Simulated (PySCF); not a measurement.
Gas-phase reaction: InCH₃ + 2 C₄H₆ (butadiene) → In(CH₃)₃ + 2 C₃H₃ (propargyl)

Computed with PySCF and rigid-rotor harmonic-oscillator thermochemistry at 1 bar. † marks an energy on the PBE0/def2-TZVP geometry and frequencies; other levels use their own. Open shells (unrestricted): C₃H₃ (propargyl) (multiplicity 2); the rest are closed-shell singlets. B3LYP is the form with VWN-RPA correlation. In: scalar-relativistic def2 core potential, no spin-orbit coupling. Methyl groups turn as free rotors in In(CH₃)₃. InCH₃: computed as isolated molecules; such fragments, hydroxides, amides, oligomers or adducts are transient or little studied in the gas. The harmonic model lacks anharmonicity and excited electronic states, which grow with temperature; levels with a mode under 35 cm⁻¹ are left out. Internal rotation in C₄H₆ (butadiene) is treated as a harmonic vibration of one conformer, which makes the entropy rough. Soft modes under 120 cm⁻¹ make the harmonic entropy rough for In(CH₃)₃. Warning, spin contamination: C₃H₃ (propargyl) (HF/def2-TZVP†).

ΔH° and ΔS° at 298 K: B3LYP/def2-TZVP† 392 kJ, 66 J/K; HF/def2-TZVP† 299 kJ, 66 J/K; PBE0/def2-TZVP 384 kJ, 66 J/K; r2SCAN/def2-TZVP† 352 kJ, 66 J/K; ωB97X-V/def2-TZVP† 380 kJ, 66 J/K.

Q: With the heat capacities included, give log10 K (1 bar) at 600, 1200, 1400, 1800, 2500 K from B3LYP/def2-TZVP†, HF/def2-TZVP†, PBE0/def2-TZVP, r2SCAN/def2-TZVP†, ωB97X-V/def2-TZVP†.

A: 
```json
[
 {"T (K)": "600", "B3LYP/def2-TZVP†": "-30.4", "HF/def2-TZVP†": "-22.3", "PBE0/def2-TZVP": "-29.6", "r2SCAN/def2-TZVP†": "-26.8", "ωB97X-V/def2-TZVP†": "-29.3"},
 {"T (K)": "1200", "B3LYP/def2-TZVP†": "-12.9", "HF/def2-TZVP†": "-8.8", "PBE0/def2-TZVP": "-12.5", "r2SCAN/def2-TZVP†": "-11.1", "ωB97X-V/def2-TZVP†": "-12.3"},
 {"T (K)": "1400", "B3LYP/def2-TZVP†": "-10.4", "HF/def2-TZVP†": "-6.9", "PBE0/def2-TZVP": "-10.1", "r2SCAN/def2-TZVP†": "-8.9", "ωB97X-V/def2-TZVP†": "-9.9"},
 {"T (K)": "1800", "B3LYP/def2-TZVP†": "-7.0", "HF/def2-TZVP†": "-4.4", "PBE0/def2-TZVP": "-6.8", "r2SCAN/def2-TZVP†": "-5.9", "ωB97X-V/def2-TZVP†": "-6.7"},
 {"T (K)": "2500", "B3LYP/def2-TZVP†": "-3.8", "HF/def2-TZVP†": "-1.9", "PBE0/def2-TZVP": "-3.7", "r2SCAN/def2-TZVP†": "-3.0", "ωB97X-V/def2-TZVP†": "-3.6"}
]
```
